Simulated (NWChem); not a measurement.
A series in which one site is exchanged, each optimised at PBE0/def2-SVP with NWChem, gas phase unless a solvent is named. Pople sets run with spherical d functions. Shieldings are non-relativistic GIAO values without spin-orbit effects.

A: [CH3][Al]([Cl])[Cl] (CH3AlCl2; site = Al)
B: ClB(Cl)C (CH3BCl2; site = B)
C: [CH3][Ga]([Cl])[Cl] (CH$_{3}$Cl$_{2}$Ga; site = Ga)
D: [CH3][Sc]([Cl])[Cl] (CH$_{3}$Cl$_{2}$Sc; site = Sc)

```tsv
quantity	A	B	C	D
vertical ionisation energy, ΔSCF, PBE0/def2-SVP (eV)	10.92	11.24	11.03	…
static polarisability, PBE0/def2-SVPD (bohr³)	64.1	54.4	67.7	…
13C shift against tetramethylsilane, B3LYP/6-31G* (ppm)	-6.6	14.1	5.3	…
```

Question: What belongs in the gaps?

Answer: 
- vertical ionisation energy, ΔSCF, PBE0/def2-SVP (eV), D: 9.89
- static polarisability, PBE0/def2-SVPD (bohr³), D: 75.7
- 13C shift against tetramethylsilane, B3LYP/6-31G* (ppm), D: 55.9
